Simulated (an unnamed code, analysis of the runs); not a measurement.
**cyclohexane-1,4-diyl with thiolate ends, between Au (111) faces with pyramids**

Wanted: the relaxed junction, T(E), conductance and thermopower.

Program: the unnamed code. Level of theory: DFT PBE, plane waves, PAW; relaxation of a junction, electrodes held but for their tips, in the first sound run; inputs show where later runs differ. Results are calculated unless marked as measured.

Most raw output is cut from this account.

**1. Set-up**

The cell holds 80 atoms: 62 Au, 2 S, 6 C and 10 H. Cell: a = 8.825 Å, b = 8.825 Å, c = 30.039 Å, α = 90.0°, β = 90.0°, γ = 60.0°. Electrodes: Au (111) 3x3 face with a four-atom pyramid; the apex atoms were set 8.759 Å apart; the free molecule is SC1CCC(S)CC1. Regions: lower lead, 31 atoms (31 Au); bridge, 18 atoms (2 S, 6 C and 10 H); upper lead, 31 atoms (31 Au). The structure is stacked along c, and the current runs across the ab planes.

**2. Relaxation of the scattering region**

The bridge and the electrodes' tips relax, while 54 atoms stay at the lead's spacing, so that the ends still repeat as a lead.

input.yaml

```yaml
crystal:
  lattice:
    - [8.8246926292, 0.0, 0.0]
    - [4.4123463146, 7.6424079975, 0.0]
    - [0.0, 0.0, 30.0389839892]
  atoms:
    - { symbol: Au, position: [0.722222222, 0.722222222, 0.0] }
    - { symbol: Au, position: [0.722222222, 0.055555556, 0.0] }
    - { symbol: Au, position: [0.722222222, 0.388888889, 0.0] }
    - { symbol: Au, position: [0.055555556, 0.722222222, 0.0] }
    - { symbol: Au, position: [0.055555556, 0.055555556, 0.0] }
    - { symbol: Au, position: [0.055555556, 0.388888889, 0.0] }
    - { symbol: Au, position: [0.388888889, 0.722222222, 0.0] }
    - { symbol: Au, position: [0.388888889, 0.055555556, 0.0] }
[... 68 atom lines left out ...]
    - { symbol: Au, position: [0.944444444, 0.277777778, 0.920044662] }
    - { symbol: Au, position: [0.277777778, 0.611111111, 0.920044662] }
    - { symbol: Au, position: [0.277777778, 0.944444444, 0.920044662] }
    - { symbol: Au, position: [0.277777778, 0.277777778, 0.920044662] }
kpoints:
  mp_grid: { grid: [2, 2, 1] }
scf:
  occupations: { method: fermi_dirac, width: 0.1 }
hamiltonian:
  xc: pbe
relax:
  constraints:
    - { sites: [0, 1, 2, 3, 4, 5, 6, 7, 8, 9, 10, 11, 12, 13, 14, 15, 16, 17, 18, 19, 20, 21, 22, 23, 24, 25, 26, 53, 54, 55, 56, 57, 58, 59, 60, 61, 62, 63, 64, 65, 66, 67, 68, 69, 70, 71, 72, 73, 74, 75, 76, 77, 78, 79] }
  f_tol: 0.05
  max_steps: 35
```

The run is started by

```console
dft run input.yaml --threads 16 --pin off --max-ram 61440MiB --backend cuda --events-out ev --progress --plain --runs-dir out --max-vram 78GiB
```

Elapsed: 11 s, on 1 × NVIDIA GB200 with 16 threads of Arm Neoverse V2, shared host; peak memory 1.8 GiB.

The steps of the relaxation:

```
step  energy less that of the first step (eV)  largest force component (eV/Å)
   1                                   0.0000                          0.9821
   2                                  -0.7372                          0.4155
   3                                  -0.9578                          0.2495
   4                                  -0.9357                          0.5377
   5                                  -0.9974                          0.0594
   6                                  -0.9986                          0.0188
```

Relaxation step 4 was tried and not accepted.

Forces are held to the 2 operations that the run works with; a distortion that breaks them can't arise in this run.

The atoms that moved most (Å):

```
atom      dx      dy      dz  length
Au50   0.236  -0.104   0.316   0.408
Au31  -0.236   0.104  -0.316   0.408
Au51   0.037   0.089   0.214   0.235
Au28  -0.037  -0.089  -0.214   0.235
Au53  -0.059  -0.065   0.210   0.227
Au30   0.059   0.065  -0.210   0.227
 H46  -0.022  -0.027   0.165   0.168
 H42   0.022   0.027  -0.165   0.168
```

Numbers from this step:

| Property | Result |
| --- | --- |
| energy at zero smearing | -818717.8853 eV |

The largest force component on a free atom ends at 0.019 eV/Å, under the limit of 0.05. The apex atoms end 9.41 Å apart, and their nearest bridge atoms lie at 2.28 Å (Au–S) and 2.28 Å (Au–S).

**3. The open system**

This step: DFT PBE, plane waves, PAW; transmission of a junction between electrodes (unnamed code).

The cell is now read as a scatterer between two semi-infinite leads, named by two sites one period apart. The scattering states in its self-consistent potential are matched to the leads' states at each energy. A mesh across the current samples the surface zone of the faces.

input.yaml

```yaml
crystal:
  lattice:
    - [8.8246926292, 0.0, 0.0]
    - [4.4123463146, 7.6424079975, 0.0]
    - [0.0, 0.0, 30.0389839892]
  atoms:
    - { symbol: Au, position: [0.722222222, 0.722222222, 2.0e-09] }
    - { symbol: Au, position: [0.722222222, 0.055555556, 2.0e-09] }
    - { symbol: Au, position: [0.722222222, 0.388888889, 2.0e-09] }
    - { symbol: Au, position: [0.055555556, 0.722222222, 2.0e-09] }
    - { symbol: Au, position: [0.055555556, 0.055555556, 2.0e-09] }
    - { symbol: Au, position: [0.055555556, 0.388888889, 2.0e-09] }
    - { symbol: Au, position: [0.388888889, 0.722222222, 2.0e-09] }
    - { symbol: Au, position: [0.388888889, 0.055555556, 2.0e-09] }
[... 68 atom lines left out ...]
    - { symbol: Au, position: [0.944444444, 0.277777778, 0.920044664] }
    - { symbol: Au, position: [0.277777778, 0.611111111, 0.920044664] }
    - { symbol: Au, position: [0.277777778, 0.944444444, 0.920044664] }
    - { symbol: Au, position: [0.277777778, 0.277777778, 0.920044664] }
kpoints:
  mp_grid: { grid: [4, 4, 1] }
scf:
  occupations: { method: fermi_dirac, width: 0.1 }
hamiltonian:
  xc: pbe
output:
  transmission: { leads: [[71, 0]], e_range: [-2.0, 2.0], de: 0.05, kmesh: [4, 4] }
  dos: { projected: true, e_range: [-5, 4] }
  write_potential: true
  write_density: true
  volumetric_format: npy
  elf: true
```

Elapsed: 3.2 min, on 1 × NVIDIA GB200 with 16 threads; peak memory 26 GiB.

Numbers from this step:

```yaml
energy_at_zero_smearing: -818719.6316 eV
transmission_at_the_energy_nearest_the_fermi_level_one_spin: 0.004344
step_of_the_lead_s_hamiltonian: 32.8 meV
channels_of_the_bulk_lead_one_spin_mean_over_the_mesh: 7.688
```

Table of transmission, one spin by energy, zero at the Fermi level:

```
energy (eV)  transmission, one spin
      -2.00                   0.244
      -1.90                   0.225
      -1.80                   0.492
      -1.70                   0.108
      -1.55                  0.0322
      -1.45                  0.0537
      -1.35                  0.0708
      -1.25                  0.0739
      -1.15                  0.0653
      -1.05                  0.0517
      -0.90                  0.0379
      -0.80                  0.0374
      -0.70                  0.0582
      -0.60                   0.257
      -0.50                   0.645
      -0.40                   0.111
      -0.25                  0.0177
      -0.15                 0.00886
      -0.05                 0.00565
       0.00                 0.00434
       0.05                 0.00359
       0.15                 0.00252
       0.25                 0.00205
       0.40                 0.00178
       0.50                 0.00131
       0.60                 0.00101
       0.70                  8.4e-4
       0.80                  7.7e-4
       0.90                  7.5e-4
       1.05                  7.9e-4
       1.15                  8.5e-4
       1.25                  8.9e-4
       1.35                 0.00148
       1.45                 0.00133
       1.55                 0.00158
       1.70                 0.00197
       1.80                 0.00240
       1.90                 0.00286
       2.00                 0.00340
```

The open channels of the lead, one spin by energy, zero at the Fermi level:

energy (eV), open channels of the lead, one spin and a bar from the least value:
```
    -2.00       18.4 ##############################
    -1.85       10.9 #############
    -1.70        6.8 ####
    -1.60        4.9 
    -1.45        4.9 
    -1.30        5.7 ##
    -1.15        5.7 ##
    -1.05        5.7 ##
    -0.90        5.7 ##
    -0.75        5.7 ##
    -0.60        5.8 ##
    -0.50        5.8 ##
    -0.35        6.6 ####
    -0.20        7.7 ######
    -0.05        7.7 ######
     0.00        7.7 ######
     0.05        7.7 ######
     0.20        7.7 ######
     0.35        7.3 #####
     0.50        7.3 #####
     0.60        7.3 #####
     0.75        7.3 #####
     0.90        7.3 #####
     1.05        8.1 #######
     1.15        8.1 #######
     1.30        7.9 #######
     1.45        7.9 #######
     1.60        7.9 #######
     1.70        7.5 ######
     1.85        7.5 ######
     2.00        7.5 ######
```

The planar mean of the electrostatic potential energy, less the Fermi level oscillates, so the rows of the table below give means over windows of 2.5 Å about each position, cut where the curve ends. Its maxima inside the range that stand out by 2 % of the span (Å: eV): 1.1: 0.761, 3.5: 0.601, 6.0: 1.83, 8.3: 3.74, 10.2: 4.46, 13.2: 2.9, 14.6: 2.8, 17.4: 4.40, 19.5: 3.78, 21.6: 1.99, 24.1: 0.932, 26.4: 0.914, 28.8: 0.862. Its minima: 2.4: -16.2, 4.9: -16, 7.0: -1.81, 9.0: 2.82, 12.5: 1.94, 13.9: 1.31, 15.0: 1.90, 18.5: 2.83, 20.6: -1.82, 22.9: -15.8, 25.3: -16.1, 27.5: -16.

Table of planar mean of the electrostatic potential energy, less the Fermi level by z; means over each step:

z (Å), planar mean of the electrostatic potential energy, less the Fermi level (eV) and a bar from the least value:
```
     1.25       -8.2 
     3.75       -8.0 
     6.25       -2.6 ##############
     8.75        3.0 #############################
    11.25        3.6 ##############################
    13.75        2.2 ###########################
    16.25        3.4 ##############################
    18.75        3.2 #############################
    21.25       -1.8 ################
    23.75       -8.0 
    26.25       -8.1 
    28.75       -7.8 #
```

The transmission at the computed energy nearest the Fermi level is 0.00434. The value hangs on where a semilocal functional puts the molecule's levels, which is known only roughly. The lead's Hamiltonian steps by 32.8 meV, which the program calls too much for a lead.

**4. Landauer integrals**

This step: Landauer integrals over the computed T(E), interpolated linearly between its energies (analysis of the runs above).

Conductance and thermopower are moments of T(E) over the thermal window; sliding the window along E stands for a gate that leaves T(E) rigid.

This step gave:

```
conductance at 300 K, interpolated from T(E) : 0.004562 G₀
thermopower at 300 K                         : 32.75 μV/K
Lorenz number over L0                        : 1.054
```

T(E) held rigid; rough near sharp steps of T(E). The conductance at 300 K by shift of the leads' level:

```
shift of the leads' level (eV)  conductance at 300 K (G₀)
                         -1.65                     0.0886
                         -1.55                     0.0474
                         -1.50                     0.0461
                         -1.40                     0.0621
                         -1.35                     0.0686
                         -1.25                     0.0721
                         -1.20                     0.0696
                         -1.10                     0.0585
                         -1.05                     0.0521
                         -0.95                     0.0418
                         -0.85                     0.0379
                         -0.80                     0.0404
                         -0.70                     0.0788
                         -0.65                      0.154
                         -0.55                      0.485
                         -0.50                      0.501
                         -0.40                      0.167
                         -0.35                     0.0758
                         -0.25                     0.0214
                         -0.20                     0.0138
                         -0.10                    0.00728
                          0.00                    0.00456
                          0.05                    0.00371
                          0.15                    0.00257
                          0.20                    0.00221
                          0.30                    0.00206
                          0.35                    0.00196
                          0.45                    0.00154
                          1.55                    0.00160
                          1.65                    0.00191
```

T(E) held rigid; rough near sharp steps of T(E). The thermopower at 300 K by shift of the leads' level:

```
shift of the leads' level (eV)  thermopower at 300 K (μV/K)
                         -1.65                         62.2
                         -1.55                         28.7
                         -1.50                        -11.4
                         -1.40                        -17.5
                         -1.35                        -10.2
                         -1.25                         2.09
                         -1.20                         7.84
                         -1.10                         15.8
                         -1.05                         17.0
                         -0.95                         13.2
                         -0.85                        -3.46
                         -0.80                        -23.3
                         -0.70                        -94.6
                         -0.65                         -107
                         -0.55                        -30.7
                         -0.50                         23.2
                         -0.40                          112
                         -0.35                          122
                         -0.25                         83.4
                         -0.20                         63.4
                         -0.10                         39.8
                          0.00                         32.8
                          0.05                         29.1
                          0.15                         25.2
                          0.20                         16.1
                          0.30                         4.71
                          0.35                         11.2
                          0.45                         20.6
                          1.55                        -13.5
                          1.65                        -10.5
```

The two levels move by half the bias each and T(E) is held rigid. Table of current from the zero-bias T(E) by bias:

```
bias (V)  current from the zero-bias T(E) (μA)
   0.000                                     0
   0.100                                0.0358
   0.200                                0.0739
   0.300                                 0.117
   0.400                                 0.171
   0.500                                 0.246
   0.600                                 0.364
   0.700                                 0.580
   0.800                                  1.03
   0.900                                  1.99
   1.000                                  3.65
   1.100                                  5.64
   1.200                                  7.21
   1.300                                  8.08
   1.400                                  8.52
   1.500                                  8.76
   1.600                                  8.93
   1.700                                  9.09
   1.800                                  9.24
   1.900                                  9.40
   2.000                                  9.57
```

By hand, Mott's formula: S = −(π²k²T/3e) d ln T/dE, and π²k²T/3e = 7.33 μV/K × eV at 300 K. The computed T is 0.00565 at -0.050 eV and 0.00359 at +0.050 eV, so d ln T/dE ≈ -4.53 per eV and S ≈ 33.2 μV/K, against 32.7 from the integrals.

The thermopower is 32.7 μV/K. The Lorenz ratio is 1.05, where the Wiedemann-Franz law gives 1. These values rest on a semilocal level alignment and on the mesh across the current. Moving the level by up to 0.1 eV either way gives 27 to 40 μV/K.

**5. The molecule alone**

This step: DFT PBE, plane waves, PAW; relaxed free molecule in a box (unnamed code).

System of this step: free molecule SC1CCC(S)CC1. The cell holds 20 atoms: 2 S, 6 C and 12 H. Cell: a = 16.380 Å, b = 13.460 Å, c = 12.450 Å, α = 90.0°, β = 90.0°, γ = 90.0°. Vacuum lies along a, b and c.

The free, neutral molecule, closed with hydrogen where the bridge has an open valence and else unchanged, gives a gap to hold against the spacing of the resonances in T(E).

input.yaml

```yaml
crystal:
  lattice:
    - [16.38, 0.0, 0.0]
    - [0.0, 13.46, 0.0]
    - [0.0, 0.0, 12.45]
  atoms:
    - { symbol: S, position: [0.3139941174, 0.4857101715, 0.5749552834] }
    - { symbol: C, position: [0.4106853312, 0.4852732338, 0.5023744628] }
    - { symbol: C, position: [0.4686945226, 0.4093545792, 0.553039163] }
    - { symbol: C, position: [0.5520837386, 0.4103143745, 0.4975412166] }
    - { symbol: C, position: [0.5892688665, 0.5146892571, 0.49781851] }
    - { symbol: C, position: [0.5312596409, 0.5906079322, 0.4471539087] }
    - { symbol: C, position: [0.4478704556, 0.5896481125, 0.5026519232] }
    - { symbol: S, position: [0.6859599477, 0.514252266, 0.4252373845] }
    - { symbol: H, position: [0.2747252747, 0.5485731833, 0.5092241432] }
    - { symbol: H, position: [0.3975420745, 0.4631361968, 0.4194012359] }
    - { symbol: H, position: [0.4428832905, 0.3343239227, 0.5473998229] }
    - { symbol: H, position: [0.4775056217, 0.4253847294, 0.6387472707] }
    - { symbol: H, position: [0.5925955345, 0.3578400952, 0.5388336216] }
    - { symbol: H, position: [0.5445704973, 0.3832994638, 0.4149020302] }
    - { symbol: H, position: [0.6024122667, 0.5368263706, 0.580791663] }
    - { symbol: H, position: [0.5224484887, 0.5745778752, 0.3614457831] }
    - { symbol: H, position: [0.5570708941, 0.6656385828, 0.4527933149] }
    - { symbol: H, position: [0.4553837284, 0.6166629026, 0.5852911439] }
    - { symbol: H, position: [0.4073586639, 0.6421224372, 0.4613595965] }
    - { symbol: H, position: [0.7252288491, 0.4513891818, 0.4909684016] }
kpoints:
  mp_grid: { grid: [1, 1, 1] }
scf:
  occupations: { method: fixed }
hamiltonian:
  xc: pbe
relax:
  f_tol: 0.03
  max_steps: 40
output:
  eigenvalues: true
  write_potential: true
  write_density: true
  volumetric_format: npy
```

Run time: 3 s. Hardware: 1 × NVIDIA GB200 with 16 threads; peak memory 1.5 GiB.

The steps of the relaxation:

```
step  energy less that of the first step (eV)  largest force component (eV/Å)
   1                                   0.0000                          0.4381
   2                                  -0.0465                          0.1636
   3                                  -0.0518                          0.0618
   4                                  -0.0526                          0.0234
```

Forces are held to the 2 operations that the run works with; a distortion that breaks them can't arise in this run.

The atoms that moved most (Å):

```
atom      dx      dy      dz  length
  S8   0.020   0.060   0.006   0.063
  S1  -0.020  -0.060  -0.006   0.063
 H16   0.045  -0.036  -0.007   0.058
 H12  -0.045   0.036   0.007   0.058
  H9  -0.030  -0.001   0.047   0.056
 H20   0.030   0.001  -0.047   0.056
 H17   0.038  -0.013  -0.025   0.047
 H11  -0.038   0.013   0.025   0.047
```

The relaxed structure:

```xyz
20
Lattice="16.3800 0.0000 0.0000 0.0000 13.4600 0.0000 0.0000 0.0000 12.4500" Properties=species:S:1:pos:R:3
S     5.1237    6.4776    7.1519
C     6.7206    6.5424    6.2456
C     7.6595    5.5185    6.8903
C     9.0326    5.5200    6.2012
C     9.6586    6.9170    6.2068
C     8.7197    7.9410    5.5621
C     7.3466    7.9395    6.2512
S    11.2556    6.9819    5.3005
H     4.4702    7.3833    6.3867
H     6.5221    6.2324    5.2076
H     7.2167    4.5133    6.8404
H     7.7768    5.7621    7.9598
H     9.7014    4.8034    6.7003
H     8.9323    5.1827    5.1571
H     9.8571    7.2271    7.2448
H     8.6024    7.6974    4.4926
H     9.1626    8.9462    5.6120
H     7.4470    8.2768    7.2953
H     6.6779    8.6561    5.7521
H    11.9091    6.0762    6.0657
```

This step gave:

| Property | Result |
| --- | --- |
| HOMO LUMO gap | 4.518 eV |

The free molecule's gap is 4.52 eV. In the junction the levels shift and broaden, so this is a guide to their spacing and no more.

**6. What came out**

```yaml
homo_lumo_gap_of_the_free_neutral_molecule: 4.52 eV
conductance_pbe: 0.00456 G₀
thermopower_pbe: 32.7 μV/K
```

The junction conducts 0.00456 G₀ at 300 K; the nearest peak of T(E) above 0.3 on either side, where the window holds one (others may lie past its ends), lies 0.50 eV below the Fermi level. The thermopower is positive: weighted over the thermal window, the transmission is larger below the Fermi level than above it, as where filled levels of the molecule and its contacts carry the current. Semilocal functionals put a molecule's frontier levels too near the Fermi level, so conductances off resonance usually come out too high. The energy step of 0.05 eV was too wide for the program's own thermal average, so the values at 300 K come from a linear interpolation of T(E) and are rough where T(E) is steep. The mesh of 4 × 4 points across the current is coarse: where the lead's channel count steps, T(E) can show bumps that belong to the mesh. Transport is coherent and elastic here: the atoms are frozen, so scattering by vibrations plays no part. The free region is short: held atoms still bear up to 0.6 eV/Å after a relaxation. Spin-orbit coupling is left out, which matters for the bands of heavy atoms. In 1 run the program finds the step of the lead's Hamiltonian too large, so longer leads may change the transmission.

[Logs are printed without paths, hosts, clocks, repeated set-up lines and the standing remarks that a program may print on its own settings, such as how far it seeks lower states.]

[Hosts, paths, dates, database ids (printed as entryN), source tags and the programs' standing remarks are cut or masked in the printed files.]
